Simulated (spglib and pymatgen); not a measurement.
# Ho5P12Ru19: a form to analyse

The cell below is in an arbitrary setting: basis, origin, orientation and order of atoms are not standard.

```xyz
36
Lattice="6.2131 -10.7615 3.9611 0.0000 0.0000 3.9611 -18.6394 10.7615 0.0000" Properties=species:S:1:pos:R:3 pbc="T T T"
Ho    -4.0290    -3.0001     6.8554
Ho   -10.2422     0.5871     6.8554
Ho     1.0459    -4.6157     4.8749
Ho    -5.1673     2.2028     0.9138
Ho   -14.1788     4.1743     4.8749
P     -0.1290    -2.5807     2.8944
P     -0.1123    -6.5872     6.8554
P     -9.4115    -1.4508     4.8749
P     -8.8927     2.3254     4.8749
P      3.3323    -8.5759     6.8554
P    -15.3071     6.1630     2.8944
P     -6.2092    -3.2996     4.8749
P    -11.8290     4.1743     2.8944
P    -12.4224     0.8866     4.8749
P     -6.3422     0.1678     2.8944
P     -2.6795    -4.7384     4.8749
P     -3.1983    -0.9622     4.8749
Ru     0.6892    -1.2861     0.9138
Ru    -9.5699     4.1743     2.8944
Ru    -3.9855     0.1150     2.8944
Ru    -1.2586    -0.6243     2.8944
Ru   -16.4118     8.2335     2.8944
Ru    -2.2720     1.1309     0.9138
Ru    -7.5432     4.1743     0.9138
Ru   -11.1170     2.8183     4.8749
Ru     2.1841    -6.5872     6.8554
Ru    -1.6593    -2.6421     4.8749
Ru    -7.4717    -1.7887     6.8554
Ru    -7.8725     0.2291     4.8749
Ru   -12.9617     2.1070     6.8554
Ru   -14.6983     7.2176     0.9138
Ru   -12.9617     6.2416     2.8944
Ru    -1.3530    -4.5953     6.8554
Ru    -7.5662     2.1823     2.8944
Ru    -5.5239    -1.1268     4.8749
Ru   -11.1170     5.5302     0.9138
```

Q: Find the space group, the conventional cell and the occupied Wyckoff positions.

A: Hexagonal, point group -6m2, Pearson symbol hP36; the primitive cell holds 36 atoms. Sites, in one of the equivalent choices of origin:

Space group P-62m (No. 189); a = 12.4263 Å, b = 12.4263 Å, c = 3.9611 Å, α = 90.00°, β = 90.00°, γ = 120.00°

```
atom  site  symmetry       x       y       z
----  ----  --------  ------  ------  ------
Ho      3g       m2m  0.8168  0.8168  0.5000
Ho      2c      -6..  0.3333  0.6667  0.0000
P       3f       m2m  0.1848  0.1848  0.0000
P       6k       m..  0.3055  0.4773  0.5000
P       3f       m2m  0.0000  0.3723  0.0000
Ru      3f       m2m  0.0000  0.5541  0.0000
Ru      3g       m2m  0.2828  0.2828  0.5000
Ru      6j       m..  0.1921  0.3772  0.0000
Ru      6k       m..  0.1260  0.4926  0.5000
Ru      1a      -62m  0.0000  0.0000  0.0000
```

Coordinates from mp-1199917 of the Materials Project (computed, not measured). Worked out with spglib and pymatgen to 0.01 Å.
